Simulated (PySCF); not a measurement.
Ligand exchange on a metal centre used in film growth or etching (Nb F-OH). Isolated molecules, 0 K electronic values unless said otherwise. One relaxed conformer stands for each flexible species; it need not be the lowest.

Level of theory: B3LYP-D3(BJ)/def2-TZVP // r2SCAN-D4/def2-SVP (PySCF). B3LYP has the VWN-RPA correlation part, as in Gaussian. 

```csv
species,LUMO (eV),HOMO–LUMO gap (eV),mean distance from the central atom to its bonded neighbours (Å)
0 of 5 F replaced by OH,-3.80,8.20,1.853
1 of 5 F replaced by OH,-3.11,7.85,1.860
2 of 5 F replaced by OH,[?],7.20,1.875
3 of 5 F replaced by OH ([Nb(F)2(OH)3]),-2.20,7.01,[?]
4 of 5 F replaced by OH ([Nb(F)(OH)4]),[?],6.93,[?]
5 of 5 F replaced by OH,-1.88,6.45,1.918
```

Q: Fill in the missing entries.

A: 
- 2 of 5 F replaced by OH, LUMO (eV): -2.80
- 3 of 5 F replaced by OH ([Nb(F)2(OH)3]), mean distance from the central atom to its bonded neighbours (Å): 1.892
- 4 of 5 F replaced by OH ([Nb(F)(OH)4]), LUMO (eV): -2.10
- 4 of 5 F replaced by OH ([Nb(F)(OH)4]), mean distance from the central atom to its bonded neighbours (Å): 1.903
